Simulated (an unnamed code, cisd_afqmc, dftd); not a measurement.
Species: GeSi, charge 0, triplet. GeSi (SMILES [Si]=[Ge], triplet).
B3LYP-D3(BJ)/def2-TZVP minimum from the unnamed code:
```xyz
2

Si     0.0000     0.0000    -1.6259
Ge     0.0000     0.0000     0.7113
```
Charge 0, spin multiplicity 3.

Wanted: atomisation energy (electronic, to ground-state atoms), in kcal/mol. UHF or UKS for unpaired electrons; spin-orbit terms are left out. Cores are frozen in correlated methods (noble-gas shells, and filled d and f shells in the p block). No relativity. AFQMC is phaseless with a CISD trial state; ± is one standard error, without the phaseless bias. Outlying blocks are dropped, and bars are widened where a walk drifts. Over all cases where full CI ran beside it in this data, AFQMC minus full CI had a median of +0.1 mEh and passed +0.4 mEh in a tenth of the cases. CBS(X,Y): correlation extrapolated as X^-3, Hartree-Fock from the larger set. A bracket is a step between two methods taken in the basis named. Double hybrids freeze cores in their MP2 part.

```csv
level,program,atomisation energy (kcal/mol),difference against the last row
r2SCAN/def2-TZVPD,unnamed code,75.1,4.4
B3LYP/def2-TZVPD,unnamed code,71.3,0.6
PBE0-D3(BJ)/def2-TZVPD,unnamed code + dftd3,74.0,3.3
CAM-B3LYP-D3(BJ)/def2-TZVPD,unnamed code + dftd3,69.0,-1.7
wB97X-V/def2-TZVPD,unnamed code,70.3,-0.4
B2PLYP-D3(BJ)/def2-TZVPD,unnamed code + dftd3,70.8,0.1
B2GP-PLYP-D3(BJ)/def2-TZVPD,unnamed code + dftd3,70.8,0.1
CCSDT(Q)/def2-SVP,unnamed code,59.8,-10.9
CCSDT(Q)/def2-TZVPP,unnamed code,66.6,-4.1
CCSDT(Q)/def2-QZVPP,unnamed code,68.9,-1.8
AFQMC/CISD/def2-SVP,cisd_afqmc,59.1 ± 0.3,-11.6
"CCSD(T)/CBS(def2-TZVPP,def2-QZVPP) + [CCSDT(Q) - CCSD(T)]/def2-TZVPP + [CCSDTQ - CCSDT(Q)]/def2-SVP",unnamed code,70.7,0.0
"CCSD(T)/CBS(def2-TZVPP,def2-QZVPP) + [CCSDT(Q) - CCSD(T)]/def2-QZVPP + [CCSDTQ - CCSDT(Q)]/def2-SVP",unnamed code,70.7,0.0
```
